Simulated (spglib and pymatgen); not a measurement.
```cif
data_Al2Br8Cu2
_chemical_formula_sum 'Al2 Cu2 Br8'
_space_group_name_H-M_alt 'P-42c'
_space_group_IT_number 112
_space_group_name_Hall 'P -4 2c'
_cell_length_a 5.74471
_cell_length_b 5.74471
_cell_length_c 10.56516
_cell_angle_alpha 90.000
_cell_angle_beta 90.000
_cell_angle_gamma 90.000
loop_
_atom_site_label
_atom_site_type_symbol
_atom_site_symmetry_multiplicity
_atom_site_Wyckoff_symbol
_atom_site_fract_x
_atom_site_fract_y
_atom_site_fract_z
_atom_site_occupancy
Al1 Al 2 b 0.50000 0.00000 0.25000 1
Cu1 Cu 2 f 0.50000 0.50000 0.50000 1
Br1 Br 8 n 0.26054 0.23213 0.12625 1
```

Q: Do the factor-group analysis of the Γ-point phonons.

A: Point group -42m, 12 atoms in the primitive cell, 36 modes. Γ = 3A1 + 4A2 + 4B1 + 5B2 + 10E. Acoustic: B2 + E. IR active: 4B2 + 9E. Raman active: 3A1 + 4B1 + 4B2 + 9E. Silent: 4A2. (Labels as in phonopy's character tables, standard setting.)

Coordinates from mp-1102536 of the Materials Project (computed, not measured). (spglib and pymatgen; tolerance 0.01 Å.)
